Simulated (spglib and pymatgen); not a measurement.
## Ho4Si3Ge structure problem

An unreduced description of a crystal follows.

```cif
data_GeHo4Si3
_chemical_formula_sum 'Ge1 Ho4 Si3'
_space_group_name_H-M_alt 'P 1'
_space_group_IT_number 1
_cell_length_a 11.33363
_cell_length_b 10.50867
_cell_length_c 11.96536
_cell_angle_alpha 151.433
_cell_angle_beta 47.042
_cell_angle_gamma 158.004
loop_
_space_group_symop_operation_xyz
  'x, y, z'
loop_
_atom_site_label
_atom_site_type_symbol
_atom_site_fract_x
_atom_site_fract_y
_atom_site_fract_z
_atom_site_occupancy
Ge1 Ge 0.11520 0.42339 0.19464 1
Ho1 Ho 0.61520 0.98289 0.69464 1
Ho2 Ho 0.11520 0.98389 0.69464 1
Ho3 Ho 0.61520 0.70169 0.19464 1
Ho4 Ho 0.11520 0.70459 0.19464 1
Si1 Si 0.61520 0.41939 0.19464 1
Si2 Si 0.61520 0.26209 0.69464 1
Si3 Si 0.11520 0.26599 0.69464 1
```

**Question.** Reduce this cell to its standard setting and name the space group.

**Answer.** Orthorhombic, point group mm2, Pearson symbol oP8; the primitive cell holds 8 atoms. Sites, in one of the equivalent choices of origin:

Space group Pmm2 (No. 25); a = 3.8365 Å, b = 4.2449 Å, c = 10.5087 Å, α = β = γ = 90.00°

```tsv
atom	site	symmetry	x	y	z
Ho	1a	mm2	0.0000	0.0000	0.1384
Ho	1b	mm2	0.0000	0.5000	0.6413
Ho	1d	mm2	0.5000	0.5000	0.3591
Ho	1c	mm2	0.5000	0.0000	0.8601
Si	1b	mm2	0.0000	0.5000	0.9236
Si	1d	mm2	0.5000	0.5000	0.0770
Si	1c	mm2	0.5000	0.0000	0.5809
Ge	1a	mm2	0.0000	0.0000	0.4196
```

Structure: Materials Project mp-1223829, relaxed with DFT. Analysis: spglib and pymatgen, 0.01 Å.
